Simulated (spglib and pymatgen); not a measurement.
```cif
data_Ho8Si16Ti12
_chemical_formula_sum 'Ho8 Ti12 Si16'
_space_group_name_H-M_alt 'P41212'
_space_group_IT_number 92
_space_group_name_Hall 'P 4abw 2nw'
_cell_length_a 7.02877
_cell_length_b 7.02877
_cell_length_c 12.90651
_cell_angle_alpha 90.000
_cell_angle_beta 90.000
_cell_angle_gamma 90.000
loop_
_atom_site_label
_atom_site_type_symbol
_atom_site_symmetry_multiplicity
_atom_site_Wyckoff_symbol
_atom_site_fract_x
_atom_site_fract_y
_atom_site_fract_z
_atom_site_occupancy
Ho1 Ho 8 b 0.49927 0.15908 0.03405 1
Ti1 Ti 4 a 0.17229 0.17229 0.50000 1
Ti2 Ti 8 b 0.34788 0.49202 0.37618 1
Si1 Si 8 b 0.29613 0.36905 0.18363 1
Si2 Si 8 b 0.04814 0.29081 0.31426 1
```

How many optical modes are there at Γ, of which symmetry, and which show in IR and Raman spectra?

Point group 422, 36 atoms in the primitive cell, 108 modes. Γ = 13A1 + 14A2 + 14B1 + 13B2 + 27E. Acoustic: A2 + E. IR active: 13A2 + 26E. Raman active: 13A1 + 14B1 + 13B2 + 26E. Silent: none. (Labels as in phonopy's character tables, standard setting.)

State what symmetry allows for the dielectric, piezoelectric and elastic tensors.


```
Item                                                                                   Result
------------------------  -------------------------------------------------------------------
Point group                                                                               422
Centre of inversion                                                                        no
Chiral (Sohncke) group                                                                    yes
Spontaneous polarisation                                                            forbidden
Dielectric tensor                                       2 independent; non-zero ε11, ε22, ε33
Piezoelectric tensor                                         1 independent; non-zero d14, d25
Elastic tensor            6 independent; non-zero C11, C12, C13, C22, C23, C33, C44, C55, C66
```

(Cartesian frame: a along x, b in the xy plane; Voigt indices.)

Structure: Materials Project mp-510084, relaxed with DFT. (spglib and pymatgen; tolerance 0.01 Å.)
